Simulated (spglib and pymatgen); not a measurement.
Input:

```
CELL_PARAMETERS angstrom
      4.80994     0.00000     0.00000
     -2.40497     4.16553     0.00000
      0.00000     0.00000     7.42884
ATOMIC_POSITIONS crystal
  Ho 0.00000 0.00000 0.26378
  Ho 0.00000 0.00000 0.73622
  Cd 0.33333 0.66667 0.47066
  Cd 0.66667 0.33333 0.52934
  In 0.66667 0.33333 0.94373
  In 0.33333 0.66667 0.05627
```

### Question
Find the space group, the conventional cell and the occupied Wyckoff positions.

### Answer
Trigonal, point group -3m, Pearson symbol hP6; the primitive cell holds 6 atoms. Sites, in one of the equivalent choices of origin:

Space group P-3m1 (No. 164); a = 4.810 Å, b = 4.810 Å, c = 7.429 Å, α = 90.00°, β = 90.00°, γ = 120.00°

```
atom  site  symmetry       x       y       z
----  ----  --------  ------  ------  ------
Ho      2c       3m.  0.0000  0.0000  0.2638
Cd      2d       3m.  0.3333  0.6667  0.4707
In      2d       3m.  0.3333  0.6667  0.0563
```

Structure: Materials Project mp-1223868, relaxed with DFT. Worked out with spglib and pymatgen to 0.01 Å.
